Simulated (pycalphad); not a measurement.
All values are pycalphad results on the COST 507 light-alloy database (1999) (1 atm), not direct measurements. These are 1990s assessments: newer ones move some temperatures and phases. Amounts are mole fractions of atoms.

Task: Give the equilibrium state of Al-9.03Sn (at.%) at 400 K.

Result: FCC_A1, fraction 0.910, with <0.01 Sn at.%; BCT_A5, fraction 0.090, with 99.78 Sn at.%.

Task: Give the equilibrium state of Al-9.03Sn (at.%) at 580 K.

Result: FCC_A1, fraction 0.905, with 0.02 Sn at.%; LIQUID, fraction 0.095, with 95.2 Sn at.%.

FCC_A1 is fcc; BCT_A5 is bct (Sn).
